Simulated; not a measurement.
The program is run on a (001) slab of Ni (cut from a parent of space group no. 225; 6 atoms in the cell), and the run fails. The aim is a self-consistent single point with DFT, PBEsol, plane waves, default PAW files made with PBE.

Cell that was meant: a = 2.4204 Å, b = 3.4230 Å, c = 24.6878 Å, α = 90.00°, β = 90.00°, γ = 135.00°.

Part of the input:

Input for the program:
```yaml
  dipole_correction: true
scf:
  occupations: { method: cold, width: 0.0073 Ry }
  max_iter: 2
output:
  forces: true
  eigenvalues: true
```

Output, abridged:

```
SCF iter   1: F=—  HF=-34827.405446 eV  |F-HF|=—  |Δ(HF+E_count)|=         —  Δρ=1.03e-1 (↑7.72e-2 ↓1.03e-1)  dr2=3.07e1  dr2_m=1.03e1  M=5.418 μB ∫|m|=5.842 μB  β_m=0.30  ethr=3.10e-3  p=0.000 e·Å  D=5.21e-13 V/Å  ΔV_dip=-0.00 eV  [...]
all-band conjugate gradients solve this SCF's bands
efield: sawtooth ramp at fractional position 0.9500 (placed from the atoms, in the widest stretch of the axis that holds none …
   [... lines left out ...]
Error: did not converge after 2 iterations: dr2 = 1.70e1 (threshold 1.00e-7), under the density mixer `broyden`, which `scf.mixing.algorithm: auto` chose by the deck's other keys (type `scf.mixing.algorithm: broyden` to keep it); raise `scf.max_iter`, which need not help a stalled SCF, or adjust the mixing (`scf.mixing`) or, under a smearing, its width (`scf.occupations.width`, in either direction: another width is another result); this SCF holds its density and magnetisation to the symmetry operations that it keeps, and cannot end on a state that breaks one of them: if the state sought breaks one, re-run with `crystal.symmetry.detect: false`, without [...]
```

Question: Diagnose the run.

Answer: The fault is an iteration limit that is too low. The loop is cut before its threshold is met, so whatever is printed at the end is not self-consistent. To fix it, raise the limit, or leave it to the default. The run ended unconverged after 2 iterations.

The sound input it was made from differs as follows (other fixes are possible):
```diff
-  max_iter: 2
```

With that input, the run converged in 20 iterations: free energy E − TS (on the zero of these files) -34827.8821 eV; Fermi level (on the code's own zero) 5.38 eV; largest force (vector length) 0.421 eV/Å; size of the cell's spin moment 3.83 μB (DFT, PBEsol, plane waves, default PAW files made with PBE).

On the sound input: the starting cell comes from a database of computed structures (which also holds hypothetical and non-ambient phases and stackings), without a prior relaxation at this level. The slab is cut from that crystal, and its faces are unrelaxed. Its lattice was rescaled in the plane by a random factor within 2.5 % of one. The magnetic order is the one reached from the typed start; others were not searched systematically.

These are the values that this program gave, and no reference: magnetic slabs can end in a higher state.
